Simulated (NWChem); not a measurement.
|  | SMILES | formula | geometry optimised at |
|---|---|---|---|
| A | [GaH2][AsH2] | GaAsH4 | PBE-D3(BJ)/def2-SVP |
| B | CO[Si@H](F)Cl | CH4ClFOSi | PBE-D3(BJ)/def2-SVP |
| C | C=C(F)CC | C4H7F | PBE-D3(BJ)/def2-SVP |
| D | [CH3][Ga]([F])[F] | CH3F2Ga | PBE0/def2-SVP |

Task: Rank by dipole moment, lowest first, as NWChem gives it at Hartree-Fock/STO-3G. Flexible species stand in one conformer each, which need not be the lowest.

Result: A (0.66 D), C (1.06 D), D (1.38 D), B (1.93 D)
